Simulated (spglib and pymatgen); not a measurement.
# FeB2: one structure

This cell was written in a non-standard basis with a shifted origin.

```
FeB2
1.0
    4.63355    -3.09413    -2.48874
   -1.67213     6.75896     3.44603
   -2.27090     0.74139     4.18684
B Fe
8 4
Direct
  0.50339   0.66988   0.20239
  0.21659   0.66988   0.41559
  0.14195   0.30844   0.20239
  0.85515   0.30844   0.41559
  0.50339   0.16988   0.88057
  0.14195   0.80844   0.88057
  0.21659   0.16988   0.09377
  0.85515   0.80844   0.09377
  0.55332   0.98916   0.75256
  0.80522   0.98916   0.50446
  0.55332   0.48916   0.79170
  0.80522   0.48916   0.54360
```

Q: What is the symmetry of this crystal? Give space group, standard cell and sites.

A: Orthorhombic, point group mmm, Pearson symbol oP12; the primitive cell holds 12 atoms. Sites, in one of the equivalent choices of origin:

Space group Pnma (No. 62); a = 4.820 Å, b = 4.808 Å, c = 3.742 Å, α = β = γ = 90.00°

```tsv
atom	site	symmetry	x	y	z
Fe	4c	.m.	0.0196	0.2500	0.8760
B	8d	1	0.1609	0.0693	0.3934
```

Coordinates from mp-1101938 of the Materials Project (computed, not measured). (spglib and pymatgen; tolerance 0.01 Å.)
